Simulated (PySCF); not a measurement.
Gas-phase reaction: Al2H6 + 3 C4H10 (isobutane) ⇌ 2 AlCH3 + 5 C2H6

Computed with PySCF and rigid-rotor harmonic-oscillator thermochemistry at 1 bar. † marks an energy on the PBE0/def2-TZVP geometry and frequencies; other levels use their own. MP2 freezes the core. 6-31G* has spherical d functions here. All species are closed-shell singlets. B3LYP is the form with VWN-RPA correlation. Al2H6, AlCH3: computed as isolated molecules; such fragments, hydroxides, amides, oligomers or adducts are transient or little studied in the gas. MP2 isn't extrapolated to the basis-set limit; its ΔH°(298 K) is 272.8 kJ in def2-SVP and 251.7 kJ in def2-TZVPP. The harmonic model lacks anharmonicity and excited electronic states, which grow with temperature; levels with a mode under 35 cm⁻¹ are left out. Internal rotation in C4H10 (isobutane), C2H6 is treated as a harmonic vibration of one conformer, which makes the entropy rough.

```tsv
level	ΔE electronic, kJ	ΔH°(298 K), kJ	ΔS°(298 K), J/K	ΔG°(600 K), kJ
B3LYP/6-31G*	151	173	464	-103
BLYP/def2-TZVP†	99	119	464	-158
MP2/def2-SVP†	253	273	464	-3
MP2/def2-TZVPP†	232	252	464	-24
PBE/def2-SVP	215	233	466	-44
r2SCAN/def2-TZVP†	235	255	464	-21
ωB97M-V/def2-TZVP†	203	223	464	-53
ωB97X-V/def2-TZVP†	244	263	464	-13
```
ΔH° is lowest at BLYP/def2-TZVP† and highest at MP2/def2-SVP†. No reference value is set beside these.
